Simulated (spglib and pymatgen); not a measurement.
Space group P6₃/mcm (No. 193); a = 9.700 Å, b = 9.700 Å, c = 7.044 Å, α = 90.00°, β = 90.00°, γ = 120.00°

```tsv
atom	site	symmetry	x	y	z
La	6g	m2m	0.2692	0.2692	0.7500
La	4d	3.2	0.3333	0.6667	0.0000
Sn	6g	m2m	0.3861	0.3861	0.2500
Br	2b	-3.m	0.0000	0.0000	0.0000
```

Question: Compute the powder pattern for Cu Kα radiation (λ = 1.54184 Å).

Answer: Simulated powder pattern, Cu Kα, λ = 1.54184 Å (kinematic, ideal powder, no thermal factors, no anomalous dispersion; the 30 strongest lines at most, above 1 %, up to 2θ = 90°):

```
2θ (°)  d (Å)  I/Imax (%)                    hkl
------  -----  ----------  ---------------------
25.29   3.522          11                 (0002)
28.10   3.175         7.3             (2 1 -3 0)
30.89   2.895          61             (2 1 -3 1)
31.39   2.850         100             (1 1 -2 2)
31.96   2.800          72             (3 0 -3 0)
40.79   2.212          15             (3 1 -4 1)
45.41   1.997          26             (2 2 -4 2)
48.20   1.888          18             (2 1 -3 3)
49.00   1.859          11             (3 2 -5 1)
49.74   1.833         4.7             (4 1 -5 0)
50.60   1.804         5.6             (4 0 -4 2)
51.92   1.761          11                 (0004)
55.57   1.654         6.0             (3 1 -4 3)
56.60   1.626          14             (4 1 -5 2)
56.96   1.617         3.6             (3 3 -6 0)
58.11   1.588         3.6             (4 2 -6 0)
59.71   1.549         9.7             (4 2 -6 1)
61.11   1.516         4.3             (5 0 -5 2)
62.28   1.491          21             (3 0 -3 4)
62.33   1.490         5.4             (3 2 -5 3)
63.01   1.475         9.9             (5 1 -6 1)
71.77   1.315         5.6             (4 2 -6 3)
72.67   1.301         3.0             (6 0 -6 2)
73.55   1.288         4.9             (2 1 -3 5)
74.75   1.270         2.8             (4 1 -5 4)
74.80   1.269         6.0             (5 1 -6 3)
75.68   1.257         4.6             (5 2 -7 2)
85.00   1.141         5.9             (1 1 -2 6)
85.48   1.136         5.9  (5 3 -8 2)+(7 0 -7 2)
87.71   1.113         2.9             (7 1 -8 0)
```

Structure: Materials Project mp-569350, relaxed with DFT. (spglib and pymatgen; tolerance 0.01 Å.)
